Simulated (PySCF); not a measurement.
C3H3BO3, SMILES C=C1OB(O)C1=O. Atoms are numbered in the order given.

```xyz
10

C     -0.6984     2.2477     0.0000
C     -0.3788     0.9585     0.0000
O     -1.2385    -0.1446     0.0000
B     -0.2170    -1.0850     0.0000
O     -0.3787    -2.4073     0.0000
C      0.8801     0.1271     0.0000
O      2.0476     0.3962     0.0000
H      0.1103     2.9800     0.0000
H     -1.7358     2.5872     0.0000
H      0.4503    -2.8964     0.0000
```
Charge 0, spin multiplicity 1.

Geometry optimised at PBE0-D3(BJ)/def2-SVP. This is a generated structure with no PubChem entry under its InChIKey; it may be hypothetical. One conformer was computed; it need not be the lowest.

All values below come from PBE/pcSseg-1 run with PySCF.

GIAO shieldings, no solvent; atoms listed in one row are averaged. δ = σ(ref) − σ: ¹³C against TMS (σ = 182.0 ppm); ¹⁷O against H2O (σ = 334.3 ppm); ¹¹B against BF3 (σ = 83.9 ppm); ¹H against TMS (σ = 31.49 ppm), references at their B3LYP-D3(BJ)/def2-TZVP geometries, non-relativistic.

Computed chemical shifts:
| nucleus | atoms | count | δ (ppm) |
|---|---|---|---|
| ¹³C | C6 | 1 | 218.4 |
| ¹³C | C2 | 1 | 178.1 |
| ¹³C | C1 | 1 | 85.8 |
| ¹⁷O | O7 | 1 | 775.5 |
| ¹⁷O | O3 | 1 | 313.9 |
| ¹⁷O | O5 | 1 | 131.8 |
| ¹¹B | B4 | 1 | 20.7 |
| ¹H | H8 | 1 | 5.10 |
| ¹H | H9 | 1 | 4.84 |
| ¹H | H10 | 1 | 4.65 |
